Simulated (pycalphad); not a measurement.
Computed with pycalphad from the COST 507 light-alloy database (1999), at 1 atm. No gas phase is included, though pure Zn would boil below 1450 K. The data set is of 1999 and partly superseded. Diffusion is slow at the low end, where real alloys seldom reach equilibrium.

Molar enthalpy of Cu-5.937Zn (wt.%) in equilibrium (SER reference):

```
T (K)  H (kJ/mol)        phases
-----  ----------  ------------
1450        43.58        liquid
1390        41.69        liquid
1370        41.07        liquid
1350        40.44        liquid
1330        28.41  fcc + liquid
1310        26.37           fcc
1290        25.77           fcc
1270        25.18           fcc
1210        23.41           fcc
1150        21.64           fcc
1090        19.90           fcc
1030        18.16           fcc
970         16.44           fcc
910         14.73           fcc
850         13.03           fcc
790         11.36           fcc
730          9.69           fcc
670          8.05           fcc
610          6.43           fcc
550          4.82           fcc
490          3.24           fcc
430          1.69           fcc
370          0.16           fcc
```

Cooling from 1350 K to 1310 K, across the freezing range, releases 14.1 kJ/mol, or 221 J/g. The slope is 31 J/(mol K) in the liquid and 30 J/(mol K) just below the solidus, where it includes any heat of precipitation. Liquidus 1337 K, solidus 1329 K. Changes were sought between steps of 20 K, so a narrower field can be missed.
